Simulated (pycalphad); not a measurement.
An equivalent pycalphad script:

```python
from pycalphad import Database, equilibrium, calculate, variables as v
import numpy as np
db = Database('COST507.tdb')
comps = ['FE', 'MN', 'VA']
phases = ['BCC_A2', 'CBCC_A12', 'CUB_A13', 'FCC_A1', 'LIQUID']
eq = equilibrium(db, comps, phases, {v.X('MN'): 0.0044, v.T: np.arange(2050, 499, -40), v.P: 101325, v.N: 1}, output=['HM', 'SM'])
```

CALPHAD calculation (pycalphad, COST 507 light-alloy database (1999)), 1 atm. The data set is of 1999 and partly superseded. Amounts are mole fractions of atoms. Diffusion is slow at the low end, where real alloys seldom reach equilibrium.

Results at three of the temperatures:

```
T = 1010.00 K, P = 101325 Pa, N = 1 mol of atoms
G = -43181 J/mol, H = 25409 J/mol, S = 67.91 J/(mol K)  (SER reference)
chemical potentials (J/mol): Fe -42981, Mn -88334
phase             fraction      x(Fe)      x(Mn)
BCC_A2              1.0000     0.9956     0.0044
```

```
T = 970.00 K, P = 101325 Pa, N = 1 mol of atoms
G = -40508 J/mol, H = 23260 J/mol, S = 65.74 J/(mol K)  (SER reference)
chemical potentials (J/mol): Fe -40323, Mn -82439
phase             fraction      x(Fe)      x(Mn)
BCC_A2              1.0000     0.9956     0.0044
```

```
T = 770.00 K, P = 101325 Pa, N = 1 mol of atoms
G = -28376 J/mol, H = 14513 J/mol, S = 55.70 J/(mol K)  (SER reference)
chemical potentials (J/mol): Fe -28251, Mn -56614
phase             fraction      x(Fe)      x(Mn)
BCC_A2              1.0000     0.9956     0.0044
```

Changes of the phase set, refined by bisection:

```csv
T (K),phases above,phases below
1808.8,liquid,bcc + liquid
1808.0,bcc + liquid,bcc
1677.2,bcc,bcc + fcc
1676.7,bcc + fcc,fcc
1165.0,fcc,bcc + fcc
1150.6,bcc + fcc,bcc
```

BCC_A2 is bcc.
